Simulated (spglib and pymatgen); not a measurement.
Simulated powder pattern, Cu Kα, λ = 1.54184 Å (kinematic, ideal powder, no thermal factors, no anomalous dispersion; the 14 strongest lines at most, above 1 %, up to 2θ = 90°):

```csv
2θ (°),I/Imax (%)
26.09,9.6
26.81,20
30.20,16
33.29,27
33.87,100
35.03,8.9
41.31,44
46.02,7.4
49.10,18
54.05,13
55.25,9.3
59.85,15
66.05,14
70.57,23
```

Problem. Pick the candidate that matches the pattern.
A. PrCuSb2, P4/nmm, origin choice 1 (No. 129), a = b = 4.3712 Å, c = 10.2460 Å, α = β = γ = 90.00°
B. K5CuSb2, R-3m, hexagonal axes (No. 166), a = b = 5.9494 Å, c = 28.0898 Å, α = β = 90.00°, γ = 120.00°
C. PrCoSb2, P4/nmm, origin choice 1 (No. 129), a = b = 4.3848 Å, c = 9.9442 Å, α = β = γ = 90.00°
D. PrSbPd, P6₃/mmc (No. 194), a = b = 4.5977 Å, c = 8.1527 Å, α = β = 90.00°, γ = 120.00°

Solution. A, PrCuSb2, P4/nmm, origin choice 1 (No. 129), a = b = 4.3712 Å, c = 10.2460 Å, α = β = γ = 90.00°

Other candidates: PrCoSb2, DFT-relaxed, Materials Project mp-1078839; PrSbPd, DFT-relaxed, Materials Project mp-1018899; K5CuSb2, DFT-relaxed, Materials Project mp-27999.

Coordinates from mp-19848 of the Materials Project (computed, not measured). By spglib and pymatgen, symprec 0.01 Å.
